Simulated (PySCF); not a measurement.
Gas-phase reaction: H₂Te + C₂H₄ = Te(CH₃)₂

Computed with PySCF and rigid-rotor harmonic-oscillator thermochemistry at 1 bar. † marks an energy on the PBE0/def2-TZVP geometry and frequencies; other levels use their own. MP2 freezes the core. All species are closed-shell singlets. Te: scalar-relativistic def2 core potential, no spin-orbit coupling. MP2 isn't extrapolated to the basis-set limit.

```tsv
level	ΔH°(298 K), kJ
M06-2X/def2-TZVP†	-105
MP2/def2-SVP†	___
PBE/def2-SVP	-91
PBE0/def2-TZVP	-103
r2SCAN/def2-TZVP†	___
```

### Question
Complete the blanks.

### Answer

- MP2/def2-SVP†, ΔH°(298 K), kJ: -85
- r2SCAN/def2-TZVP†, ΔH°(298 K), kJ: -102
